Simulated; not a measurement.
# Is HfCuPt in the AlB2 type a stable metal?, part 3 of 3

Question: is the lattice of HfCuPt in the AlB2 type stable, and if so, what are its coupling constant and resistivity?

DFT PBE, scalar-relativistic, plane waves, PAW; PAW set soft_1.

So far, lowest on path (cm⁻¹): step 5 (phonons by linear response: q 2×2×2, k 4×4×6) -50.8. The relaxed cell has a = 4.415, c = 2.906 Å (conventional setting).

The structure was built from a prototype and need not be the compound's stable phase.

### 6. Phonons: q 3×3×2, k 6×6×8

An imaginary mode on so few k-points may come from the sampling, so the phonons are repeated with another q and k mesh.

Input file input.yaml:

```yaml
crystal:
  lattice:
    - [4.4145766856, 0.0, 0.0]
    - [-2.2072883428, 3.8231355567, 0.0]
    - [0.0, 0.0, 2.9060944384]
  atoms:
    - { symbol: Hf, position: [0.0, 0.0, 0.0] }
    - { symbol: Cu, position: [0.3333333333, 0.6666666667, 0.5] }
    - { symbol: Pt, position: [0.6666666667, 0.3333333333, 0.5] }
kpoints:
  mp_grid: { grid: [6, 6, 8] }
hamiltonian:
  xc: pbe
  pseudopotentials: { kind: paw, paw: { folder: soft_1 } }
scf:
  occupations: { method: methfessel_paxton, width: 0.2 }
output:
  eigenvalues: true
phonons:
  method: dfpt
  qmesh: [3, 3, 2]
  temperatures: { t_max: 1000, t_step: 50 }
  qpath:
    path:
      - [[0.0, 0.0, 0.0], [0.5, 0.0, 0.0], [0.33333333, 0.33333333, 0.0], [0.0, 0.0, 0.0], [0.0, 0.0, 0.5], [0.5, 0.0, 0.5], [0.33333333, 0.33333333, 0.5], [0.0, 0.0, 0.5]]
      - [[0.5, 0.0, 0.5], [0.5, 0.0, 0.0]]
      - [[0.33333333, 0.33333333, 0.5], [0.33333333, 0.33333333, 0.0]]
    npoints: 10
```

Command:

```
$ dft run input.yaml --threads 4 --pin off --max-ram 12288MiB --backend cpu --events-out ev --progress --plain --runs-dir out
```

Numbers of over 12 decimals in the logs are rounded to 6 here.

The program printed:

```text
[...]
Crystal: 3 atoms, lattice volume = 49.048 Å³
Basis set: ecut = 420 eV, 987 PW (Γ), exchange–correlation on 60×60×40 points (8 copies of the dense FFT grid, shifted against one another)
Bands: 38, of which v1, the nominal top of the filled ones, is band 32 counted from 1 (31 counted from 0)
Symmetry: 12 space group operations
k-points: 35 of 288 (time reversal used)
[...]
SCF iter   1: F=—  HF=-34889.478012 eV  |F-HF|=—  |Δ(HF+E_count)|=         —  Δρ=5.16e-1  dr2=1.68e2  ethr=3.10e-3  ⟨swp⟩=4.6  Hψ=4200  notcnv=0
[...]
SCF iter  17: F=-34873.863859 eV  HF=-34873.863859 eV  |F-HF|=1.46e-11  |Δ(HF+E_count)|=    0.00e0  S|Δr|=    0.00e0  Δρ=8.21e-8  dr2=2.14e-12  ethr=1.00e-12  ⟨swp⟩=11.5  Hψ=7435  notcnv=0
SCF 1 converged in 17 iterations: F = -34873.863859 eV  dr2 = 2.14e-12
[...]
WARN: eigensolver did not converge (k=30): 1 band(s) unlocked after 20 sweeps at ethr=1.43e-12 eV (storage-precision floor; scheduled 1.00e-12 eV) (lowest unlocked band 37, counted from 0; max residual 1.51e-3 eV among the unlocked bands, 1.51e-3 eV over every band; other slots of this pass that fall short are told together in one closing line; warning suppressed until the next SCF loop or pass starts)
[...]
SCF converged after 17 iterations
[...]
Free energy (F): -34873.863859 eV
[...]
Internal energy: -34873.852356 eV  (E = F + TS)
E sigma→0 (E₀):  -34873.860983 eV
Entropy (-TS):   -0.011503 eV (-3.834 meV/atom)
Fermi energy:    19.417882 eV
[...]
--- Band table (eV; the first three rows and the last of 35) ---
  k-point 0: bands = [... 28 lower, 17.4645, 17.4645, 18.7059, 18.8186, 18.8186, 24.1569, 24.1569, 24.2677, ... 2 higher]
  k-point 1: bands = [... 28 lower, 17.2776, 17.2776, 19.2639, 19.4774, 19.4774, 23.3840, 23.3840, 24.3385, ... 2 higher]
  k-point 2: bands = [... 28 lower, 17.0562, 17.0562, 20.6228, 20.6889, 20.6889, 22.4645, 22.4645, 24.2894, ... 2 higher]
  k-point 34: bands = [... 28 lower, 18.0528, 18.1395, 19.4719, 19.6162, 19.8693, 20.8955, 23.6509, 24.3500, ... 2 higher]
[...]
ASR residual: 5.955e-5 → 0.000e0 eV/Å²; symmetrization residual: 1.538e-5 eV/Å²
  ASR residual per site (eV/Å²): 5.95e-5 2.98e-5 3.31e-5
  Γ frequencies (cm⁻¹): 0.00 0.00 0.00 36.93 103.86 115.09 115.09 214.82 214.82
--- Phonons (arbitrary-q DFPT): 6 irreducible q on the 3×3×2 mesh ---
[...]
interpolated dispersion: 93 rows × 9 modes
[...]
```

Run time: 2.9 min. Hardware: 4 threads of Arm Neoverse V2, shared host; peak memory 0.8 GiB.

This step gave:

```
share of imaginary modes in the plain interpolation between solved wavevectors : 0.0377
highest frequency, solved or plainly interpolated                              : 228.6 cm⁻¹
```

Solved on the 3×3×2 mesh alone; all other wavevectors are interpolated. The phonon branches at the labelled points (cm⁻¹):

| point | branch 1 | branch 2 | branch 3 | branch 4 | branch 5 | branch 6 | branch 7 | branch 8 | branch 9 |
| --- | --- | --- | --- | --- | --- | --- | --- | --- | --- |
| Γ | 0 | 0 | 0 | 37 | 104 | 115 | 115 | 215 | 215 |
| halfway | 21 | 31 | 54 | 79 | 101 | 103 | 105 | 211 | 220 |
| M | 43 | 68 | 68 | 77 | 83 | 98 | 121 | 207 | 224 |
| halfway | 41 | 66 | 73 | 74 | 87 | 95 | 126 | 205 | 226 |
| K | 40 | 66 | 68 | 84 | 88 | 89 | 131 | 203 | 228 |
| halfway | 26 | 36 | 58 | 87 | 96 | 102 | 105 | 209 | 221 |
| Γ | 0 | 0 | 0 | 37 | 104 | 115 | 115 | 215 | 215 |
| halfway | 33 | 33 | 79 | 93 | 101 | 101 | 125 | 213 | 213 |
| A | 63 | 63 | 73 | 73 | 88 | 130 | 155 | 210 | 210 |
| halfway | -26 | 68 | 69 | 90 | 93 | 134 | 172 | 209 | 216 |
| L | -67 | 64 | 69 | 98 | 107 | 134 | 176 | 209 | 221 |
| halfway | -60 | 48 | 50 | 105 | 113 | 133 | 176 | 203 | 226 |
| H | -44 | -27 | 37 | 110 | 118 | 131 | 176 | 198 | 229 |
| halfway | -34 | 60 | 64 | 97 | 97 | 134 | 174 | 207 | 219 |
| A | 63 | 63 | 73 | 73 | 88 | 130 | 155 | 210 | 210 |
| jump to L | -67 | 64 | 69 | 98 | 107 | 134 | 176 | 209 | 221 |
| halfway | -20 | 65 | 77 | 90 | 104 | 119 | 139 | 206 | 222 |
| M | 43 | 68 | 68 | 77 | 83 | 98 | 121 | 207 | 224 |
| jump to H | -44 | -27 | 37 | 110 | 118 | 131 | 176 | 198 | 229 |
| halfway | 29 | 47 | 54 | 101 | 104 | 126 | 138 | 200 | 228 |
| K | 40 | 66 | 68 | 84 | 88 | 89 | 131 | 203 | 228 |

The phonon branches as a text plot (rows in cm⁻¹):

```
    222 | **************            **********    ***************
    210 |********  **********************    *************
    198 |        **                      ****             *******
    185 |
    173 |                          ************   *       *
    161 |                        **            *** *       *
    148 |                     ***                   *       *
    136 |         *              **************** *  *          *
    124 |     **** **        * **         *      * *************
    112 |*** *        ******* *       *******     *** *   *** *
     99 |********  *******   *      *****   ***   **** ***  ****
     87 |   **********        ******          ****   *****    ***
     75 |     **** ** *     **  **** **        ***********
     62 |  ********* * *   *    ********     *************   ****
     50 | **        * **  *   **  *     *   **         **  *****
     38 |*  **********  ***  *           ***   *      *  ** **  *
     25 |  **        ** *  **      *     *                 *
     13 |***          **  *                   *
      1 |*              **                 *
    -12 |                                                 * *
    -24 |                                 *          *     *
    -36 |                                           *     *
    -49 |                           **   *****     *
    -61 |                             ***         *
         Γ    M   K      Γ       A     L  H     A|L     M|H     K
```

Lowest modes at the softest wavevector of the mesh. Modes at q = (0.000, -0.333, 0.500), with each element's share of the kinetic energy (negative means imaginary):

| mode | frequency (cm⁻¹) | Hf % | Cu % | Pt % |
| --- | --- | --- | --- | --- |
| 1 | -51.4 | 77 | 17 | 5 |
| 2 | 66.8 | 0 | 18 | 82 |
| 3 | 68.6 | 100 | 0 | 0 |
| 4 | 95.5 | 9 | 74 | 16 |
| 5 | 98.6 | 1 | 11 | 87 |
| 6 | 134.8 | 13 | 9 | 78 |

Displacements in mode 1 (-51.4 cm⁻¹), the largest set to 1, in the home cell (x, y, z of the real part, then of the imaginary part):
```
Hf1  0.00  0.97  0.00  0.00 -0.23  0.00
Cu2  0.00  0.00  0.74  0.00  0.00  0.29
Pt3  0.00  0.00  0.24  0.00  0.00  0.07
```

Displacements in mode 5 (98.6 cm⁻¹), the largest set to 1, in the home cell (x, y, z of the real part, then of the imaginary part):
```
Hf1  0.00  0.00 -0.02  0.00  0.00 -0.13
Cu2  0.00 -0.26  0.00  0.00 -0.57  0.00
Pt3  0.00  0.99  0.00  0.00 -0.15  0.00
```

The modes has structure finer than the step of the table below, so its rows give means over 10 cm⁻¹, whole bins alone (the curve runs from -76.2 to 245 cm⁻¹). Peaks (cm⁻¹: height): Cu 97.8: 0.0360, 207.0: 0.0897, 223.1: 0.0662; Hf 47.2: 0.0271, 89.7: 0.0342, 101.8: 0.0286, 128.1: 0.0182, 142.3: 0.0137, 154.4: 0.0148, 172.6: 0.0185; Pt 45.2: 0.0326, 105.9: 0.0341, 223.1: 0.0174.

Phonopy on the run's constants, 15x15x19 mesh, Gaussian sigma 2.3 cm⁻¹. Modes against wavenumber; means over each step; values in 1/cm⁻¹/cell:

| wavenumber (cm⁻¹) | Cu | Hf | Pt |
| --- | --- | --- | --- |
| -70 | 1.3e-4 | 5.5e-4 | 4.3e-5 |
| -60 | 0.00103 | 0.00425 | 3.4e-4 |
| -50 | 0.00171 | 0.00679 | 5.4e-4 |
| -40 | 0.00143 | 0.00548 | 5.0e-4 |
| -30 | 0.00102 | 0.00397 | 4.2e-4 |
| -20 | 7.3e-4 | 0.00283 | 3.8e-4 |
| -10 | 2.5e-4 | 0.00103 | 1.1e-4 |
| 0 | 2.3e-4 | 8.5e-4 | 2.6e-4 |
| 10 | 6.3e-4 | 0.00225 | 0.00107 |
| 20 | 0.00164 | 0.00588 | 0.00337 |
| 30 | 0.00261 | 0.00932 | 0.00703 |
| 40 | 0.00537 | 0.0187 | 0.0222 |
| 50 | 0.00742 | 0.0235 | 0.0283 |
| 60 | 0.00796 | 0.0203 | 0.0255 |
| 70 | 0.00993 | 0.0194 | 0.0179 |
| 80 | 0.0118 | 0.0204 | 0.0183 |
| 90 | 0.0228 | 0.0306 | 0.0272 |
| 100 | 0.0331 | 0.0266 | 0.0321 |
| 110 | 0.0131 | 0.0196 | 0.0307 |
| 120 | 0.00529 | 0.0130 | 0.0277 |
| 130 | 0.00287 | 0.0121 | 0.0232 |
| 140 | 6.3e-4 | 0.00901 | 0.00295 |
| 150 | 2.1e-4 | 0.00788 | 2.1e-4 |
| 160 | 2.9e-4 | 0.0111 | 2.5e-4 |
| 170 | 8.2e-4 | 0.0153 | 3.8e-4 |
| 180 | 4.1e-4 | 0.00481 | 1.2e-4 |
| 190 | 1.4e-4 | 2.1e-6 | 1.9e-6 |
| 200 | 0.0292 | 0.00113 | 0.00175 |
| 210 | 0.0657 | 0.00193 | 0.00888 |
| 220 | 0.0536 | 9.6e-4 | 0.0132 |
| 230 | 0.0180 | 4.3e-4 | 0.00506 |
| 240 | 1.3e-5 | 3.0e-7 | 3.7e-6 |

No LO-TO term; unit eigenvectors of the mass-weighted matrix. Modes at Γ, with each element's share of the kinetic energy:

| mode | frequency (cm⁻¹) | symmetry | Hf % | Cu % | Pt % |
| --- | --- | --- | --- | --- | --- |
| 1 | 0.0 | unnamed | 41 | 15 | 45 |
| 2 | 0.0 | unnamed | 41 | 15 | 45 |
| 3 | 0.0 | unnamed | 41 | 15 | 45 |
| 4 | 36.9 | A2'' | 29 | 16 | 55 |
| 5 | 103.9 | A2'' | 30 | 70 | 0 |
| 6 | 115.1 | E' | 58 | 4 | 38 |
| 7 | 115.1 | E' | 58 | 4 | 38 |
| 8 | 214.8 | E' | 1 | 81 | 18 |
| 9 | 214.8 | E' | 1 | 81 | 18 |

Displacements in mode 4 (36.9 cm⁻¹), the largest set to 1:
```
Hf1  0.00  0.00 -0.76
Cu2  0.00  0.00 -0.94
Pt3  0.00  0.00  1.00
```

Displacements in mode 5 (103.9 cm⁻¹), the largest set to 1:
```
Hf1  0.00  0.00 -0.39
Cu2  0.00  0.00  1.00
Pt3  0.00  0.00  0.03
```

Among the solved wavevectors the lowest mode, translations apart, is -51.4 cm⁻¹, imaginary.

### 7. Resistivity: q 3×3×2, k 6×6×8, scattering 8×8×12

Phonons, couplings and the Boltzmann equation in one run.

Changes to input.yaml since step 6:

```diff
@@ -28 +28,4 @@
     npoints: 10
+  electrical_resistivity:
+    mesh: [8, 8, 12]
+    temperatures: [20.0, 50.0, 77.0, 100.0, 150.0, 200.0, 300.0, 400.0, 600.0, 800.0]
```

The program printed:

```text
[the first part of the log is left out]
  E_xc         = -568.543898
  E_vxc        = -616.178407  (∫ρ·V_xc dr)
  E_paw        = -18995.466561  (= ΣΔE_a)
  E_vpaw       = -1117.651406  (= ΣTr[D̂ρ^β])
  E_aug_tail   = 0.002035  (compensation charges beyond the density's cutoff)
  E_ewald      = -10981.128003
  E_smearing   = -0.011503  (= −TS)
  E_closure    = -0.000000  (closes the sum)
  Σ components = -34873.863859   (vs F -34873.863859, Δ=0.00e0)
--- Band table (eV; the first three rows and the last of 35) ---
  k-point 0: bands = ["-93.1747", "-79.2331", "-50.5500", "-50.5500", "-50.5258", "-42.7765", "-33.3612", "-33.3612", "-33.3058", "-11.4240", "-11.4240", "-10.9312", "7.2893", "7.2893", "7.3101", "7.3211", "7.3336", "7.3336", "7.3570", "10.5600", "14.1351", "15.3958", "15.3958", "16.1701", "16.3210", "16.3210", "16.6588", "16.6588", "17.4645", "17.4645", "18.7059", "18.8186", "18.8186", "24.1569", "24.1569", "24.2677", "26.3673", "26.3673"]
  k-point 1: bands = ["-93.1746", "-79.2323", "-50.5498", "-50.5498", "-50.5274", "-42.7678", "-33.3592", "-33.3592", "-33.3272", "-11.4084", "-11.4084", "-11.0745", "7.2978", "7.2978", "7.3112", "7.3215", "7.3308", "7.3308", "7.3413", "10.9315", "14.4640", "15.3015", "15.3015", "16.0966", "16.0966", "16.3710", "16.4864", "16.4864", "17.2776", "17.2776", "19.2639", "19.4774", "19.4774", "23.3840", "23.3840", "24.3385", "27.0354", "27.3329"]
  k-point 2: bands = ["-93.1744", "-79.2304", "-50.5495", "-50.5495", "-50.5314", "-42.7467", "-33.3786", "-33.3544", "-33.3544", "-11.4084", "-11.3707", "-11.3707", "7.3077", "7.3136", "7.3194", "7.3194", "7.3223", "7.3242", "7.3242", "11.9387", "15.0123", "15.0123", "15.1918", "15.4937", "15.4937", "16.4239", "16.4239", "16.9594", "17.0562", "17.0562", "20.6228", "20.6889", "20.6889", "22.4645", "22.4645", "24.2894", "25.1491", "28.3494"]
  k-point 34: bands = ["-93.1740", "-79.2277", "-50.5491", "-50.5489", "-50.5370", "-42.7162", "-33.4515", "-33.3484", "-33.3482", "-11.8456", "-11.3293", "-11.3227", "7.2713", "7.3099", "7.3123", "7.3158", "7.3188", "7.3508", "7.3512", "14.1577", "14.7325", "15.0026", "15.1317", "15.2292", "16.1814", "16.5291", "16.5829", "17.1341", "18.0528", "18.1395", "19.4719", "19.6162", "19.8693", "20.8955", "23.6509", "24.3500", "25.4632", "25.7198"]
--- Phonons (Γ-DFPT): 6 representative perturbations + reference (Σ response iterations 30) ---
  ASR residual: 2.772e-5 → 0.000e0 eV/Å²; symmetrization residual: 2.653e-7 eV/Å²
  ASR residual per site (eV/Å²): 1.34e-5 2.77e-5 2.75e-5
  Γ frequencies (cm⁻¹): 0.00 0.00 0.00 36.93 103.86 115.09 115.09 214.82 214.82
--- Phonons (arbitrary-q DFPT): 6 irreducible q on the 3×3×2 mesh ---
  q = [0.0000, 0.0000, 0.0000] (star 1, of the zone-centre solve; hermiticity 5.61e-8, symmetrization 1.78e-11): -0.00 0.00 0.00 36.93 103.86 115.09 115.09 214.82 214.82
  q = [0.0000, 0.0000, -0.5000] (star 1, 6 solved perturbations in 300 linear systems a pass and spin channel, the states on 65 of 288 k-point pairs; hermiticity 4.04e-9, symmetrization 6.77e-10): 63.26 63.26 72.95 72.95 87.55 129.86 155.38 210.46 210.46
  q = [0.0000, 0.3333, 0.0000] (star 6, 9 solved perturbations on 105 of 288 k-point pairs; hermiticity 7.06e-8, symmetrization 9.90e-13): 32.28 45.38 60.80 85.72 97.48 101.09 105.28 208.91 221.74
  q = [0.0000, 0.3333, -0.5000] (star 6, 9 solved perturbations on 105 of 288 k-point pairs; hermiticity 2.14e-8, symmetrization 4.44e-10): -51.45 66.79 68.60 95.51 98.58 134.79 175.54 208.40 218.71
  q = [0.3333, 0.3333, 0.0000] (star 2, 6 solved perturbations in 465 linear systems a pass and spin channel, the states on 105 of 288 k-point pairs; hermiticity 5.82e-8, symmetrization 4.25e-9): 40.20 66.54 67.64 84.23 88.44 89.22 130.95 203.05 228.10
  q = [0.3333, 0.3333, -0.5000] (star 2, 6 solved perturbations in 465 linear systems a pass and spin channel, the states on 105 of 288 k-point pairs; hermiticity 2.94e-8, symmetrization 3.51e-10): -43.74 -26.66 36.81 109.59 118.27 130.73 175.57 198.30 228.56
  sum rule: each row above includes the acoustic sum rule's correction from the zone centre's row sums; it moved no ω² by more than (0.34 cm⁻¹)²
  mesh force constants: q→R imaginary residual 0.00e0; ASR residual 2.772e-5 → 0.000e0 eV/Å²; symmetrization residual 1.066e-14 eV/Å²
  interpolated dispersion: 93 rows × 9 modes
  density of states and harmonic sums: on the 18×18×22 q-mesh, interpolated from the force constants of a 3×3×2 supercell (no non-analytic term)
  largest difference from the sums on the solved wave vectors: F 9.40e-2 eV, S 1.27e-4 and C_V 3.28e-5 eV/K
  zero-point energy: 0.062967 eV/cell   skipped modes (ω ≤ 0): 151, of them read as no rigid motion or as one in doubt: 148 (3.427e-1 modes/cell left out, lowest -67.18 cm⁻¹)   left out of the sums: 3.81e-2 of the cell's modes: C_V's classical limit lies that fraction below 3 k_B per atom; for a crystal, a wire or a layer, F and S can be off by more, and a phonons.interpolated_qmesh denser along its periods is the remedy for the sampling
Error: electrical resistivity: the mode of lowest frequency at the wavevector [0.0000, -0.5000, -0.5000] is imaginary, -67.18 cm⁻¹ (written negative): the force constants describe an unstable lattice; relax the structure, enlarge phonons.supercell (under dfpt, kpoints.mp_grid), or, with a block electrical_resistivity or superconductivity, name a file of force constants under which the crystal is stable (phonons.electron_phonon_force_constants)
The harmonic force constants that this run solved are whole in <dir>
```

Wall time 3.6 min (4 threads); peak memory 0.85 GiB.

The run ended with an error.

The program's message: “electrical resistivity: the mode of lowest frequency at the wavevector [0.0000, -0.5000, -0.5000] is imaginary, -67.18 cm⁻¹ (written negative): the force constants describe an unstable lattice; relax …”

The run stops because a mode is imaginary on the scattering mesh, where no scattering rate is defined; denser k meshes, other smearings and, between solved wavevectors, finer q meshes show whether the instability is real.

### 8. Results

```yaml
phonon_run_of_the_rows_without_a_label_of_their_own: PBE, q 3×3×2, k 6×6×8
softest_mode_on_the_q_mesh: -51.4 cm⁻¹ at q = (0, -0.333, 0.5)
highest_frequency_solved_or_plainly_interpolated: 229 cm⁻¹
```

**Reading.** The lattice is dynamically unstable at this level: a mode at q = (0, -0.333, 0.5) is imaginary, 51.4i cm⁻¹, so no harmonic coupling constant or resistivity is defined for this structure. These meshes are coarse, and single modes of a metal can move by tens of cm⁻¹ with the k mesh. The coarser mesh found an imaginary mode at another wavevector, which this mesh lacks. Spin–orbit coupling, left out here, matters for Hf and Pt. The phonon runs are not spin-polarised. The structure was built by hand as an ordered model, and its stability against other phases was not tested.

[Logs are printed without paths, hosts, clocks, repeated set-up lines and the standing remarks that a program may print on its own settings, such as how far it seeks lower states.]

[Hosts, paths, dates, database ids (printed as entryN), source tags and the programs' standing remarks are cut or masked in the printed files.]
